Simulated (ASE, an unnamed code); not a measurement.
Nb (bcc), cell Nb54, begun in the crystal structure [in the CHGNet run: it stayed crystalline; mean temperature 305 K (target 300 K); density 8.28 g/cm³, volume +4 % from the start crystal's], 300 K. 6 frames were taken from MD with the machine-learned potential CHGNet 0.3.0 (ASE) and computed both with the unnamed code with PBE and with the machine-learned potential CHGNet 0.3.0.

```yaml
plane_wave_cutoff: 420 eV
k-points: one point, (1/4, 1/4, 1/4)
Fermi-Dirac width: 0.086 eV
spin: not polarised; no spin-orbit coupling
```

The cell was prepared with CHGNet: settle: 800 steps of 3.0 fs, 300 K, Langevin with a Berendsen-type barostat every 10 steps; hold: 300 steps, 300 K, NVT (Langevin) at the mean cell. The single k-point off the zone centre breaks the cell's symmetry and adds a spurious shear stress. A crystal that survives a few picoseconds in a small periodic cell needn't be the stable phase at this temperature. On the run's last frame a denser k-mesh moved the forces by 0.082 eV/Å rms, the static pressure by -0.15 GPa and the free energy by -3 meV/atom, which is about how far such values are converged.

### Question
Is the potential accurate for this state? Give its errors.

### Answer

```
Quantity                                      Result
--------------------------------------  ------------
rms force component in DFT                 0.61 eV/Å
rms force difference, CHGNet less DFT     0.329 eV/Å
relative force difference                       54 %
slope of CHGNet against DFT forces              0.50
rms difference of relative energies     2.0 meV/atom
spread of DFT energies over the frames  4.1 meV/atom
static pressure, CHGNet less DFT           +2.21 GPa
```
Forces are off by 54 % of their rms size. The potential was trained on another code's PBE and PBE+U relaxation paths of database crystals (MPtrj), so part of the difference is that of settings: a denser k-mesh moves the DFT forces of one frame by 0.082 eV/Å rms and its pressure by -0.15 GPa.
